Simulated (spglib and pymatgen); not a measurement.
This cell was written in a non-standard basis with a shifted origin.

```yaml
crystal:
  lattice:
    - [5.44379, 3.60614, -8.48410]
    - [6.79962, 1.80307, 0.00000]
    - [6.79962, -1.80307, 0.00000]
  atoms:
    - { symbol: Hg, position: [0.70681, 0.71125, 0.27858] }
    - { symbol: Hg, position: [0.38439, 0.25981, 0.18230] }
    - { symbol: O, position: [0.15925, 0.13798, 0.61019] }
    - { symbol: O, position: [0.49149, 0.24192, 0.37861] }
    - { symbol: O, position: [0.93195, 0.83308, 0.85069] }
    - { symbol: O, position: [0.19840, 0.75003, 0.30054] }
    - { symbol: O, position: [0.89280, 0.22103, 0.16034] }
    - { symbol: O, position: [0.26316, 0.30294, 0.98297] }
    - { symbol: O, position: [0.59971, 0.72914, 0.08227] }
    - { symbol: O, position: [0.82804, 0.66812, 0.47791] }
    - { symbol: Y, position: [0.00705, 0.90505, 0.07286] }
    - { symbol: Y, position: [0.74507, 0.94633, 0.59018] }
    - { symbol: Y, position: [0.34613, 0.02473, 0.87070] }
    - { symbol: Y, position: [0.08415, 0.06601, 0.38802] }
```

**Question.** Determine the space group and list the independent atoms.

**Answer.** Monoclinic, point group 2/m, Pearson symbol mS28; the primitive cell holds 14 atoms. Sites, in one of the equivalent choices of origin:

Space group C2/m (No. 12); a = 13.5992 Å, b = 3.6061 Å, c = 10.0804 Å, α = 90.00°, β = 122.69°, γ = 90.00°

```csv
atom,site,symmetry,x,y,z
Y,4i,m,0.3810,0.0000,0.0385
Y,4i,m,0.1603,0.0000,0.3005
Hg,4i,m,0.1131,0.0000,0.6612
O,4i,m,0.2339,0.0000,0.1137
O,4i,m,0.2023,0.0000,0.5541
O,4i,m,0.0350,0.0000,0.7824
O,4i,m,0.0827,0.5000,0.1528
```

Structure: Materials Project mp-756103, relaxed with DFT. By spglib and pymatgen, symprec 0.01 Å.
